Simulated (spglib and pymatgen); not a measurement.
Space group P-6m2 (No. 187); a = 4.3626 Å, b = 4.3626 Å, c = 5.5242 Å, α = 90.00°, β = 90.00°, γ = 120.00°

```json
[
 {"atom": "Bi", "site": "1a", "symmetry": "-6m2", "x": "0.0000", "y": "0.0000", "z": "0.0000"},
 {"atom": "Pt", "site": "2i", "symmetry": "3m.", "x": "0.6667", "y": "0.3333", "z": "0.2502"},
 {"atom": "Pb", "site": "1d", "symmetry": "-6m2", "x": "0.3333", "y": "0.6667", "z": "0.5000"}
]
```

Question: How many optical modes are there at Γ, of which symmetry, and which show in IR and Raman spectra?

Answer: Point group -6m2, 4 atoms in the primitive cell, 12 modes. Γ = A1' + 3E' + 3A2'' + E''. Acoustic: E' + A2''. IR active: 2E' + 2A2''. Raman active: A1' + 2E' + E''. Silent: none. (Labels as in phonopy's character tables, standard setting.)

Structure: Materials Project mp-1227397, relaxed with DFT. (spglib and pymatgen; tolerance 0.01 Å.)
